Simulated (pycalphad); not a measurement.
An equivalent pycalphad script:

```python
from pycalphad import Database, equilibrium, calculate, variables as v
import numpy as np
db = Database('COST507.tdb')
comps = ['MG', 'AL', 'VA']
phases = ['ALMG_BETA', 'ALMG_EPS', 'ALMG_GAMMA', 'FCC_A1', 'HCP_A3', 'LIQUID']
eq = equilibrium(db, comps, phases, {v.X('AL'): 0.079, v.T: np.arange(1050, 349, -25), v.P: 101325, v.N: 1}, output=['HM', 'SM'])
```

Computed with pycalphad from the COST 507 light-alloy database (1999), at 1 atm. The database dates from 1999; later assessments differ in places, in temperatures and in the compounds included. Phase fractions are per mole of atoms. Kinetics are ignored, which matters at the lower temperatures.

Results at three of the temperatures:

```
T = 675.00 K, P = 101325 Pa, N = 1 mol of atoms
G = -27379 J/mol, H = 10835 J/mol, S = 56.61 J/(mol K)  (SER reference)
chemical potentials (J/mol): Mg -26999, Al -31810
phase             fraction      x(Mg)      x(Al)
HCP_A3              1.0000     0.9210     0.0790
```

```
T = 600.00 K, P = 101325 Pa, N = 1 mol of atoms
G = -23261 J/mol, H = 8558 J/mol, S = 53.03 J/(mol K)  (SER reference)
chemical potentials (J/mol): Mg -22947, Al -26916
phase             fraction      x(Mg)      x(Al)
HCP_A3              0.9690     0.9315     0.0685
ALMG_GAMMA          0.0310     0.5918     0.4082
```

```
T = 550.00 K, P = 101325 Pa, N = 1 mol of atoms
G = -20679 J/mol, H = 6924 J/mol, S = 50.19 J/(mol K)  (SER reference)
chemical potentials (J/mol): Mg -20358, Al -24424
phase             fraction      x(Mg)      x(Al)
HCP_A3              0.9193     0.9501     0.0499
ALMG_GAMMA          0.0807     0.5892     0.4108
```

Changes of the phase set, refined by bisection:

```csv
T (K),phases above,phases below
878.1,LIQUID,HCP_A3 + LIQUID
764.7,HCP_A3 + LIQUID,HCP_A3
625.5,HCP_A3,ALMG_GAMMA + HCP_A3
```

Database names, with the compositions (at.%) that they take in these runs: ALMG_GAMMA: Mg 59 Al 41. HCP_A3 is hcp.
